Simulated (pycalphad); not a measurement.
**Effect of Ti content in Al-Ti**

Source of the numbers: pycalphad with the COST 507 light-alloy database (1999); pressure 1 atm. These are 1990s assessments: newer ones move some temperatures and phases. Phase fractions are per mole of atoms.

| alloy | liquidus (K) | first solid | solidus (K) | phases at 900 K |
|---|---|---|---|---|
| Al-11.03Ti (wt.%) | 1475 | AL3M_D022 | 938 | fcc 0.76, AL3M_D022 0.24 |
| Al-14.46Ti (wt.%) | 1516 | AL3M_D022 | 938 | fcc 0.67, AL3M_D022 0.33 |
| Al-21.03Ti (wt.%) | 1573 | AL3M_D022 | 938 | AL3M_D022 0.51, fcc 0.49 |
| Al-27.2Ti (wt.%) | 1611 | AL3M_D022 | 938 | AL3M_D022 0.69, fcc 0.31 |
| Al-38.52Ti (wt.%) | 1646 | AL3M_D022 | 1627 | AL3M_D022 0.87, AL2TI 0.13 |
| Al-48.64Ti (wt.%) | 1677 | ALTI | 1652 | AL2TI 0.83, ALTI 0.17 |

Database names, with the compositions (at.%) that they take in these runs: AL3M_D022: Al 74 Ti 25; AL2TI: Al 67 Ti 33; ALTI: Al 57-62 Ti 38-43.
